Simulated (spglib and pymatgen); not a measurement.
```cif
data_Ce4
_chemical_formula_sum 'Ce4'
_space_group_name_H-M_alt 'Cmcm'
_space_group_IT_number 63
_space_group_name_Hall '-C 2c 2'
_cell_length_a 3.15023
_cell_length_b 6.17259
_cell_length_c 5.22098
_cell_angle_alpha 90.000
_cell_angle_beta 90.000
_cell_angle_gamma 90.000
loop_
_space_group_symop_operation_xyz
  'x, y, z'
  '-x, -y, -z'
  '-x, -y, z+1/2'
  'x, y, -z+1/2'
  'x, -y, -z'
  '-x, y, z'
  '-x, y, -z+1/2'
  'x, -y, z+1/2'
  'x+1/2, y+1/2, z'
  '-x+1/2, -y+1/2, -z'
  '-x+1/2, -y+1/2, z+1/2'
  'x+1/2, y+1/2, -z+1/2'
  'x+1/2, -y+1/2, -z'
  '-x+1/2, y+1/2, z'
  '-x+1/2, y+1/2, -z+1/2'
  'x+1/2, -y+1/2, z+1/2'
loop_
_atom_site_label
_atom_site_type_symbol
_atom_site_symmetry_multiplicity
_atom_site_Wyckoff_symbol
_atom_site_fract_x
_atom_site_fract_y
_atom_site_fract_z
_atom_site_occupancy
Ce1 Ce 4 c 0.00000 0.09685 0.25000 1
```

**Question.** Decompose the zone-centre vibrations into irreducible representations and say which are IR or Raman active.

**Answer.** Point group mmm, 2 atoms in the primitive cell, 6 modes. Γ = Ag + B1g + B3g + B1u + B2u + B3u. Acoustic: B1u + B2u + B3u. IR active: none. Raman active: Ag + B1g + B3g. Silent: none. (Labels as in phonopy's character tables, standard setting.)

**Question.** State what symmetry allows for the dielectric, piezoelectric and elastic tensors.

**Answer.** 
| Item | Value |
|---|---|
| Point group | mmm |
| Centre of inversion | yes |
| Chiral (Sohncke) group | no |
| Spontaneous polarisation | forbidden |
| Dielectric tensor | 3 independent; non-zero ε11, ε22, ε33 |
| Piezoelectric tensor | all zero |
| Elastic tensor | 9 independent; non-zero C11, C12, C13, C22, C23, C33, C44, C55, C66 |

(Cartesian frame: a along x, b in the xy plane; Voigt indices.)

Coordinates from mp-64 of the Materials Project (computed, not measured). Analysis: spglib and pymatgen, 0.01 Å.
